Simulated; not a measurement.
A set of cells, compared by their density of states at the Fermi level.

Cell A: Ti2C (R-3m), 3 atoms in the cell; this is a cell whose start was taken from, or built on, an entry of a structure database, and that this text hasn't matched to a measured one; spin state with PBE: run without spin, k-point mesh 12×12×12 on the run's own vectors.
```xyz
3
Lattice="-1.5417 2.6704 0.0000 -3.0835 0.0000 0.0000 -1.5417 0.8901 4.8281" Properties=species:S:1:pos:R:3 pbc="T T T"
Ti    -1.5417     0.8901     1.2750
Ti    -4.6252     2.6704     3.5531
C     -3.0835     1.7802     2.4141
```

Cell B: Ti2C (Fd-3m), 12 atoms in the cell; this is a cell whose start was taken from, or built on, an entry of a structure database, and that this text hasn't matched to a measured one; spin state with PBE: run without spin, k-point mesh 8×8×8 on the run's own vectors.
```
CELL_PARAMETERS angstrom
      0.00000     4.31753     4.31753
      4.31753     0.00000     4.31753
      4.31753     4.31753     0.00000
ATOMIC_POSITIONS crystal
  Ti 0.39369 0.86877 0.86877
  Ti 0.38123 0.38123 0.38123
  Ti 0.86877 0.39369 0.86877
  Ti 0.38123 0.38123 0.85631
  Ti 0.86877 0.86877 0.39369
  Ti 0.38123 0.85631 0.38123
  Ti 0.86877 0.86877 0.86877
  Ti 0.85631 0.38123 0.38123
  C  0.62500 0.62500 0.12500
  C  0.12500 0.62500 0.62500
  C  0.62500 0.62500 0.62500
  C  0.62500 0.12500 0.62500
```

Plane-wave PAW calculations with the program, its PAW set soft_1, cutoff 500 eV. The structures are at rest with PBE; other levels are single points on them. Neutral cells; Fermi-Dirac smearing of at most 0.05 eV in the solids, energies taken to zero width. The lattices are those relaxed with PBE, so at other levels the solids can be strained. The structures are the rest points that the relaxations reached, not proven lowest. A dispersion term ran beside these levels; it doesn't touch the electrons. Both spins, broadened by a Gaussian of 0.2 eV on the run's mesh.

Question: Give the density of states at the Fermi level (states/eV per atom) at the level r2SCAN, cell by cell.

Answer: 
```
system  r2SCAN
------  ------
A         0.64
B         0.45
```

With r2SCAN the value of A exceeds that of B by 0.19 states/eV per atom.
